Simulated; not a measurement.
Molecule: PbF2 (charge -1, doublet). 
Geometry from a B3LYP-D3(BJ)/def2-TZVP optimisation:
```
Pb
F 1 2.1578
F 1 2.1578 2 98.28
```
Charge -1, spin multiplicity 2.

Basis-set convergence of Hartree-Fock and CCSD(T) correlation energies (hartree) with the program. Valence correlation only, unless marked. UHF or UKS for open shells. No spin-orbit coupling. Frozen are the shells of the preceding noble gas and the d and f shells that filled before the atom's block. Past Kr the def2 sets carry scalar-relativistic core potentials.

```csv
basis,functions,E(HF),"E(corr, CCSD(T))"
def2-SVPD,78,-390.65704,-0.49401
def2-TZVPPD,136,(withheld),(withheld)
```

### Question
What belongs in the gaps?

### Answer

- def2-TZVPPD, E(HF): -390.89858
- def2-TZVPPD, E(corr, CCSD(T)): -0.62452
